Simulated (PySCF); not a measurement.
Gas-phase reaction: InBr3 + 2 InF3 ⇌ 3 InBr + 6 F

Energies from PySCF (xtb for GFN2), thermal terms from the rigid-rotor harmonic-oscillator model, ideal gas at 1 bar. † marks an energy on the PBE0/def2-TZVP geometry and frequencies; other levels use their own. CCSD(T) freezes the core. Open shells (unrestricted): F (multiplicity 2, electronic degeneracy 6); the rest are closed-shell singlets. GFN2 has no spin-polarisation term. Spin-orbit splitting is ignored; it lowers the true energy and changes the entropy of F. In: scalar-relativistic def2 core potential, no spin-orbit coupling. Br: all electrons, no relativistic terms. CCSD(T) isn't extrapolated to the basis-set limit; its ΔH°(298 K) is 1917.1 kJ in def2-SVP and 2019.2 kJ in def2-TZVPP. The harmonic model lacks anharmonicity and excited electronic states, which grow with temperature; levels with a mode under 35 cm⁻¹ are left out. Soft modes under 120 cm⁻¹ make the harmonic entropy rough for InBr3.

| level | ΔE electronic, kJ | ΔH°(298 K), kJ | ΔS°(298 K), J/K | ΔG°(1400 K), kJ |
|---|---|---|---|---|
| BLYP/def2-TZVP† | 2036 | 2022 | 747 | 975 |
| CCSD(T)/def2-TZVPP† | 2034 | 2019 | 747 | 972 |
| GFN2-xTB | 1789 | 1781 | 693 | 819 |
| HF/def2-TZVP† | 1293 | 1279 | 747 | 231 |
| M06-2X/def2-TZVP† | 2112 | 2097 | 747 | 1050 |
| PBE/def2-SVP | 2122 | 2109 | 740 | 1073 |
| PBE/def2-TZVP† | 2152 | 2138 | 747 | 1091 |
| r2SCAN/def2-TZVP† | 2108 | 2094 | 747 | 1047 |
| ωB97X-V/def2-TZVP† | 2130 | 2116 | 747 | 1068 |
ΔH° is lowest at HF/def2-TZVP† and highest at PBE/def2-TZVP†. No reference value is set beside these.
